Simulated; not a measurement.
C3H8MgS (SMILES C[CH](C)[Mg][SH]), singlet, at a GFN2-xTB geometry (such geometries of metal compounds can be far from the true shape); CASSCF(2,3)/6-31G run with an electronic-structure code.

Here is a job for the program.
Input for the program:
```yaml
crystal:
  periodic: [false, false, false]
  atoms:
    - {symbol: Mg, position_ang: [-0.79593569, 0.87845238, -0.09032788]}
    - {symbol: C, position_ang: [-0.73938553, -1.01756561, -1.04337677]}
    - {symbol: C, position_ang: [-0.72838802, -2.03534671, 0.08476710]}
    - {symbol: C, position_ang: [0.57614239, -1.04747974, -1.80311312]}
    - {symbol: H, position_ang: [-1.56371226, -1.24021885, -1.72949608]}
    - {symbol: H, position_ang: [-0.52482448, -3.04043251, -0.29730838]}
    - {symbol: H, position_ang: [0.05595356, -1.79159569, 0.80984089]}
    - {symbol: H, position_ang: [-1.69091069, -2.05906442, 0.60293799]}
    - {symbol: H, position_ang: [0.55717720, -0.35668037, -2.65043244]}
    - {symbol: H, position_ang: [0.78222375, -2.05065890, -2.18883232]}
    - {symbol: H, position_ang: [1.40431605, -0.77053650, -1.14147191]}
    - {symbol: S, position_ang: [0.95748148, 1.42103507, 1.40520425]}
    - {symbol: H, position_ang: [0.56108846, 2.63354992, 1.76576559]}
basis:
  gaussian:
    orbitals: 6-31G
hamiltonian:
  xc: hf
magnetization: {spin_polarized: false}
correlation: {active_space: {window: {electrons: 2, orbitals: 3}}}
```

### Question
Write the output that the program gives for this input, abridged.

### Answer

```
Functional definition: HF
909 factors; integrals over basis functions are off by at most 2.7e-4 eV
mean field evaluation 1: about -19461.3656 eV, gradient 2.9e1 eV
mean field evaluation 2: about -19461.3771 eV, gradient 2.9e1 eV
mean field evaluation 4: about -19464.0797 eV, gradient 3.0e0 eV
mean field evaluation 8: about -19464.1150 eV, gradient 3.6e-4 eV
mean field -19464.11499991 eV, -715.2930329958 hartree, gradient 2.1e-6 eV, S^2 0.000000; 0 other end points of the search recorded, 0 dependent functions left out
reference -19464.11499991 eV, -715.2930329958 hartree; 27, 27 occupied and 42, 42 virtual orbitals, 909 factors
state -19464.66459262 eV, -715.3132301554 hartree
Total energy: -19464.66459262 eV, -715.3132301554 hartree
```
